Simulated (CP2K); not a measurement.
Worked example: self-consistent single point of a (100) slab of Ba (cut from a parent of space group no. 229; 2 atoms in the cell) in CP2K.

Level of theory: PBE-D3(BJ), GPW, DZVP-MOLOPT-SR-GTH basis, GTH-PBE potentials (GTH_POTENTIALS) run with CP2K.

```xyz
2
Lattice="4.9919 0.0000 0.0000 0.0000 4.9919 0.0000 0.0000 0.0000 16.5100" Properties=species:S:1:pos:R:3 pbc="T T T"
Ba     0.0000     0.0000     9.5100
Ba     2.4959     2.4959     7.0000
```

Reference input (self-consistent single point, DFT PBE, GPW, DZVP-MOLOPT-SR-GTH basis, GTH-PBE potentials (GTH_POTENTIALS)): CUTOFF = 500 Ry; REL_CUTOFF = 40 Ry; SMEAR/METHOD = MARZARI_VANDERBILT; SIGMA = 0.272 eV; KPOINTS/SCHEME = MONKHORST-PACK 7 7 1; XC_FUNCTIONAL = PBE; Ba/BASIS_SET = DZVP-MOLOPT-SR-GTH-q10; Ba/POTENTIAL = GTH-PBE-q10; METHOD = GPW; EPS_DEFAULT = 1e-10; NGRIDS = 5; SCF_GUESS = ATOMIC. This run's input differs from it in these lines:

```diff
@@ -44,2 +44,11 @@
       &END XC_FUNCTIONAL
+      &VDW_POTENTIAL
+        DISPERSION_FUNCTIONAL PAIR_POTENTIAL
+        &PAIR_POTENTIAL
+          TYPE DFTD3(BJ)
+          PARAMETER_FILE_NAME dftd3.dat
+          REFERENCE_FUNCTIONAL PBE
+          R_CUTOFF 15
+        &END PAIR_POTENTIAL
+      &END VDW_POTENTIAL
     &END XC
```

Output (repeated stretches shortened):

```
 SCF WAVEFUNCTION OPTIMIZATION

  Step     Update method      Time    Convergence         Total energy    Change
     1 NoMix/Diag. 0.30E+00      -     2.03547245       -51.0595549028 -5.11E+01
     2 Broy./Diag. 0.30E+00      -     0.02708789       -50.5986510352  4.61E-01
     3 Broy./Diag. 0.30E+00      -     0.06358351       -50.7553066249 -1.57E-01
     4 Broy./Diag. 0.30E+00      -     0.00446621       -50.8837570025 -1.28E-01
     5 Broy./Diag. 0.30E+00      -     0.00440813       -50.8893227115 -5.57E-03
     6 Broy./Diag. 0.30E+00      -     0.00762535       -50.8876615896  1.66E-03
   [... 7 lines left out ...]
    14 Broy./Diag. 0.30E+00      -     0.00001344       -50.9064521518  3.35E-05
    15 Broy./Diag. 0.30E+00      -     0.00000069       -50.9064327843  1.94E-05
    16 Broy./Diag. 0.30E+00      -     0.00000110       -50.9064321610  6.23E-07
    17 Broy./Diag. 0.30E+00      -     0.00000004       -50.9064323834 -2.22E-07
  *** SCF run converged in    17 steps ***

  Overlap energy of the core charge distribution:               0.00000000000000
  Self energy of the core charge distribution:               -104.47955250884375
  Core Hamiltonian energy:                                     20.30583267246799
  Hartree energy:                                              40.57344813710014
  Exchange-correlation energy:                                 -7.29992604064079
  Dispersion energy:                                           -0.00657925297189
  Smearing free energy correction:                              0.00034460943767
  Fermi energy:                                                 0.00717355729874

  Total energy:                                               -50.90643238342562

   [... lines left out ...]

 STRESS| Analytical stress tensor [bar]
 STRESS|                        x                   y                   z
 STRESS|      x       -2.64939708200E+03   3.77990009361E-05  -3.09310135425E-09
 STRESS|      y        3.77990009361E-05  -2.64939708200E+03  -3.41579809859E-09
 STRESS|      z       -3.09310135425E-09  -3.41579809859E-09   5.01768621494E+03
 STRESS| 1/3 Trace                                            -9.37026496871E+01
```

The run converged in 17 iterations. Against the reference run the largest force moves little (0.517 to 0.509 eV/Å).

The starting cell has typed, rounded lattice constants, without a prior relaxation at this level. The slab is cut from that crystal, and its faces are unrelaxed. Its lattice was rescaled in the plane by a random factor within 2.5 % of one. Values carry the incompleteness of an atom-centred basis.
